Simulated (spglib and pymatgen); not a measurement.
Space group I4/mmm (No. 139); a = 4.021 Å, b = 4.021 Å, c = 14.903 Å, α = 90.00°, β = 90.00°, γ = 90.00°

```tsv
atom	site	symmetry	x	y	z
Cs	2a	4/mmm	0.0000	0.0000	0.0000
As	4e	4mm	0.0000	0.0000	0.3412
Rh	4d	-4m2	0.0000	0.5000	0.2500
```

Q: Decompose the zone-centre vibrations into irreducible representations and say which are IR or Raman active.

A: Point group 4/mmm, 5 atoms in the primitive cell, 15 modes. Γ = A1g + B1g + 2Eg + 3A2u + 3Eu. Acoustic: A2u + Eu. IR active: 2A2u + 2Eu. Raman active: A1g + B1g + 2Eg. Silent: none. (Labels as in phonopy's character tables, standard setting.)

Structure: Materials Project mp-569012, relaxed with DFT. (spglib and pymatgen; tolerance 0.01 Å.)
